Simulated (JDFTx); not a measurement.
An input for JDFTx (a modified build) (BaHg(111), CANDLE, water, 1 M KF; bohr, hartree) and the course of its log:

```
lattice \
  11.1676371322 5.5838185567 0.0000000000 \
  0.0000000000 9.6714574523 0.0000000000 \
  0.0000000000 0.0000000000 39.3063033922
coords-type Lattice
ion Ba 0.3333333333 0.3333333333 -0.1159907790 0
ion Ba 0.6666666666 0.6666666666 0.0000000000 0
ion Ba -0.0000000001 -0.0000000001 0.1159907790 0
ion Hg -0.0000000001 -0.0000000001 -0.0579953900 0
ion Hg 0.3333333333 0.3333333333 0.0579953900 0
ion-species pseudo/ba_pbe_v1.upf
ion-species pseudo/hg_pbe_v1.upf
elec-cutoff 20 100
elec-ex-corr gga-PBE
coulomb-interaction Slab 001
coulomb-truncation-embed 0 0 0
kpoint-folding 4 4 1
elec-smearing Fermi 0.01
elec-n-bands 39
target-mu -0.131930
electronic-scf nIterations 100 energyDiffThreshold 1e-07
fluid LinearPCM
pcm-variant CANDLE
fluid-solvent H2O
fluid-cation K+ 1
fluid-anion F- 1
fluid-minimize nIterations 400 knormThreshold 1e-12
wavefunction read f0.wfns
elec-initial-eigenvals f0.eigenvals
elec-initial-fillings read f0.fillings
fluid-initial-state f0.fluidState
dump-name f0_u3.$VAR
dump End State Ecomponents EigStats BandEigs Forces ElecDensity IonicPositions Fillings Kpoints Dtot FluidDebug BoundCharge FluidDensity
```

```
[one cycle in 5 is shown, and the last three; fluid-solver lines are left out]
	FillingsUpdate:  mu: -0.131930000  nElectrons: 52.380398
SCF: Cycle:  0   G: -156.427893027766913   dG: +3.962e-02   |Residual|: 4.546e-02   |deigs|: 9.187e-06
	FillingsUpdate:  mu: -0.131930000  nElectrons: 51.937616
SCF: Cycle:  5   G: -156.337748474702778   dG: +3.555e-02   |Residual|: 6.050e-02   |deigs|: 1.492e-03
	FillingsUpdate:  mu: -0.131930000  nElectrons: 52.299117
SCF: Cycle: 10   G: -156.409970200384635   dG: -5.233e-03   |Residual|: 4.944e-02   |deigs|: 2.877e-04
	FillingsUpdate:  mu: -0.131930000  nElectrons: 52.113768
SCF: Cycle: 15   G: -156.369330109115992   dG: -5.033e-02   |Residual|: 5.660e-02   |deigs|: 1.892e-03
	FillingsUpdate:  mu: -0.131930000  nElectrons: 51.109979
SCF: Cycle: 20   G: -156.067889221221094   dG: -7.681e-02   |Residual|: 8.897e-02   |deigs|: 1.859e-03
	FillingsUpdate:  mu: -0.131930000  nElectrons: 52.946622
SCF: Cycle: 25   G: -156.491481730339927   dG: +3.755e-03   |Residual|: 2.846e-02   |deigs|: 1.220e-03
	FillingsUpdate:  mu: -0.131930000  nElectrons: 52.842803
SCF: Cycle: 30   G: -156.477841445182406   dG: +1.621e-02   |Residual|: 3.407e-02   |deigs|: 3.407e-03
	FillingsUpdate:  mu: -0.131930000  nElectrons: 52.627587
SCF: Cycle: 35   G: -156.458208909972313   dG: +3.081e-03   |Residual|: 4.009e-02   |deigs|: 2.790e-04
	FillingsUpdate:  mu: -0.131930000  nElectrons: 52.449632
SCF: Cycle: 40   G: -156.440148447939208   dG: -5.247e-01   |Residual|: 4.386e-02   |deigs|: 1.409e-02
	FillingsUpdate:  mu: -0.131930000  nElectrons: 52.446636
SCF: Cycle: 45   G: -156.437530707391744   dG: -1.705e-03   |Residual|: 4.439e-02   |deigs|: 1.544e-04
	FillingsUpdate:  mu: -0.131930000  nElectrons: 49.520595
SCF: Cycle: 50   G: -155.513852904087855   dG: +8.911e-01   |Residual|: 1.234e-01   |deigs|: 2.151e-02
	FillingsUpdate:  mu: -0.131930000  nElectrons: 52.561140
SCF: Cycle: 55   G: -156.452408582425790   dG: -7.988e-02   |Residual|: 4.116e-02   |deigs|: 4.470e-03
	FillingsUpdate:  mu: -0.131930000  nElectrons: 52.302759
SCF: Cycle: 60   G: -156.407600722925849   dG: +2.390e-02   |Residual|: 5.083e-02   |deigs|: 1.389e-03
	FillingsUpdate:  mu: -0.131930000  nElectrons: 52.285098
SCF: Cycle: 65   G: -156.404593692704196   dG: -2.615e-01   |Residual|: 5.107e-02   |deigs|: 8.849e-03
	FillingsUpdate:  mu: -0.131930000  nElectrons: 48.034529
SCF: Cycle: 70   G: -155.010702047382068   dG: +3.515e-01   |Residual|: 1.609e-01   |deigs|: 3.892e-02
	FillingsUpdate:  mu: -0.131930000  nElectrons: 52.486742
SCF: Cycle: 75   G: -156.440550719697171   dG: -1.446e+00   |Residual|: 4.393e-02   |deigs|: 5.198e-02
	FillingsUpdate:  mu: -0.131930000  nElectrons: 49.766957
SCF: Cycle: 80   G: -155.427503880173731   dG: +3.608e-02   |Residual|: 1.322e-01   |deigs|: 7.890e-04
	FillingsUpdate:  mu: -0.131930000  nElectrons: 49.240896
SCF: Cycle: 85   G: -155.395297474787384   dG: +1.036e+00   |Residual|: 1.309e-01   |deigs|: 2.541e-02
	FillingsUpdate:  mu: -0.131930000  nElectrons: 51.904806
SCF: Cycle: 90   G: -156.322104349289418   dG: +3.085e-02   |Residual|: 6.282e-02   |deigs|: 1.140e-03
	FillingsUpdate:  mu: -0.131930000  nElectrons: 51.140853
SCF: Cycle: 95   G: -156.077877492152709   dG: -1.576e-02   |Residual|: 8.755e-02   |deigs|: 3.874e-04
	FillingsUpdate:  mu: -0.131930000  nElectrons: 50.701981
SCF: Cycle: 97   G: -155.895830871514647   dG: -2.782e-02   |Residual|: 1.027e-01   |deigs|: 5.054e-03
	FillingsUpdate:  mu: -0.131930000  nElectrons: 51.952080
SCF: Cycle: 98   G: -156.330628802712909   dG: -4.348e-01   |Residual|: 6.191e-02   |deigs|: 1.173e-02
	FillingsUpdate:  mu: -0.131930000  nElectrons: 51.057048
SCF: Cycle: 99   G: -156.044594526292514   dG: +2.860e-01   |Residual|: 9.048e-02   |deigs|: 8.178e-03
SCF: None of the convergence criteria satisfied after 100 iterations.
IonicMinimize: Iter:   0  G: -156.044594526292514  |grad|_K:  0.000e+00
IonicMinimize: Converged (|grad|_K<1.000000e-04).
```

This run gave no converged result. The electronic loop ended without meeting its threshold, so the last energy, electron count and forces aren't results.
